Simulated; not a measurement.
Conformer energy: PBE against PBE0 for 8 period-3 main-group species (kcal/mol; each level at its own relaxed geometries; where no basis is named, def2-SVP; DFT functionals carry a dispersion term only where D3 is named).

| species | quantity | PBE | PBE0 | PBE − PBE0 |
|---|---|---|---|---|
| Al(OEt)3, singlet | CC[O][Al]([O]CC)[O]CC (C1) above CC[O][Al]([O]CC)[O]CC (C1) [another conformation, Al–O–C–C torsions 58/72/73° against 56/57°] | 1.4 | 1.5 | 0.0 |
| SiH(NMe2)3, singlet | CN(C)[SiH](N(C)C)N(C)C (C3) above CN(C)[SiH](N(C)C)N(C)C (Cs) [sorted bond angles differing by up to 10°; C–N–Si–N torsions 20/21/22/74/75° against 35/53/66/67°] | 0.4 | 0.3 | +0.1 |
| Si(Vi)(OMe)3, singlet | C=C[Si](OC)(OC)OC (C1) above C=C[Si](OC)(OC)OC (C1) [another conformation, C–C–Si–O torsions 21/98/144° against 2/116/126°] | 0.1 | 0.2 | -0.1 |
| Al2(mu-OMe)2(OH)4, singlet | bonds 8 Al–O, 6 C–H, 2 C–O, 4 H–O (C2h) above bonds 8 Al–O, 6 C–H, 2 C–O, 4 H–O (Ci) [another conformation, H–O–Al–O torsions 28/63° against 8/43/49°] | 5.7 | 5.7 | 0.0 |
| Al(OiPr)3, singlet | trigonal planar (C1) above trigonal planar (C1) [another conformation, Al–O–C–C torsions 54/57/177/178/180° against 55/62/63/179°] | 1.0 | 0.8 | +0.2 |
| [H7O7Si2]+, singlet | O[Si](O)(O)O[Si](O)(O)[OH2+] (C1) above O[Si](O)(O)O[Si](O)(O)[OH2+] (C1) [H–O 0.96/0.97 against 0.96/0.97 Å; O–Si 1.61/1.62/1.66 against 1.61/1.62/1.63/1.65 Å; sorted bond angles differing by up to 9°; O–Si–O–Si torsions 24/30/86/122/139/153° against 2/6/105/119/126°] | 10.7 | 11.0 | -0.3 |
| Al(Me)2(OSiOH3), singlet | [CH3][Al]([CH3])[O][Si](O)(O)O (C1) above [CH3][Al]([CH3])[O][Si](O)(O)O (C1) [another conformation or arrangement] | 0.2 | 0.2 | 0.0 |
| Si(OEt)4, singlet | tetrahedral (S4) above tetrahedral (C1) [another conformation, C–C–O–Si torsions 165° against 83/162/163/164°] | 0.3 | 0.2 | +0.1 |

Over these rows PBE lies above PBE0 in 3 and below it in 2. Mean signed difference -0.00 kcal/mol (median -0.01), mean absolute 0.11 kcal/mol. Range: -0.3 ([H7O7Si2]+, singlet) to +0.2 (Al(OiPr)3, singlet); nearest: Al(OEt)3, singlet; Al2(mu-OMe)2(OH)4, singlet; Al(Me)2(OSiOH3), singlet.

Energies are electronic, between relaxed structures, without zero-point terms. PBE0 is itself an approximate functional, so these are differences between two approximations. How the rows were picked: each rests on the lowest structure that PBE0 found for a species, and only if it has the bonds drawn (isomer and cluster sets apart). 16 such values of this class stand on points that pass the checks (modes over 15 cm⁻¹, clear bonding, no singlet with degenerate open orbitals and, where defined, T1 under 0.022 for singlets or 0.03 for open shells and <S²> within 0.1 of the pure value); species with a large T1 in CCSD(T) are not taken. For 13 of them PBE reaches like points (same bonds, angles within 12°, torsions within 30°, angle sums at three-coordinate atoms within 8°) that pass too; the other 3 are left out, so the spread may be understated. These 8, one a species, are a random draw from those not tabulated elsewhere. Differences are taken before rounding.
